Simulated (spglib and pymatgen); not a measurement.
Simulated powder pattern, Cu Kα, λ = 1.54184 Å (kinematic, ideal powder, no thermal factors, no anomalous dispersion; the 14 strongest lines at most, above 1 %, up to 2θ = 90°):

```json
[
 {"2θ (°)": "24.09", "I/Imax (%)": "23"},
 {"2θ (°)": "31.33", "I/Imax (%)": "100"},
 {"2θ (°)": "37.12", "I/Imax (%)": "99"},
 {"2θ (°)": "40.85", "I/Imax (%)": "40"},
 {"2θ (°)": "49.34", "I/Imax (%)": "29"},
 {"2θ (°)": "56.37", "I/Imax (%)": "16"},
 {"2θ (°)": "61.03", "I/Imax (%)": "9.7"},
 {"2θ (°)": "63.32", "I/Imax (%)": "28"},
 {"2θ (°)": "63.68", "I/Imax (%)": "15"},
 {"2θ (°)": "66.91", "I/Imax (%)": "18"},
 {"2θ (°)": "69.44", "I/Imax (%)": "17"},
 {"2θ (°)": "79.08", "I/Imax (%)": "12"},
 {"2θ (°)": "87.50", "I/Imax (%)": "12"},
 {"2θ (°)": "87.82", "I/Imax (%)": "14"}
]
```

Q: To which candidate does the pattern belong?
A. YbCu4Au, F-43m (No. 216), a = b = c = 7.0665 Å, α = β = γ = 90.00°
B. Yb(MgBi)2, P-3m1 (No. 164), a = b = 4.7895 Å, c = 7.7002 Å, α = β = 90.00°, γ = 120.00°
C. YbBiAu, P6₃mc (No. 186), a = b = 4.8439 Å, c = 7.7949 Å, α = β = 90.00°, γ = 120.00°
D. YbCuBi, P6₃mc (No. 186), a = b = 4.6359 Å, c = 7.6028 Å, α = β = 90.00°, γ = 120.00°

A: C, YbBiAu, P6₃mc (No. 186), a = b = 4.8439 Å, c = 7.7949 Å, α = β = 90.00°, γ = 120.00°

Other candidates: YbCuBi, DFT-relaxed, Materials Project mp-22953; Yb(MgBi)2, DFT-relaxed, Materials Project mp-1068042; YbCu4Au, DFT-relaxed, Materials Project mp-1077165.

Coordinates from mp-1077471 of the Materials Project (computed, not measured). By spglib and pymatgen, symprec 0.01 Å.
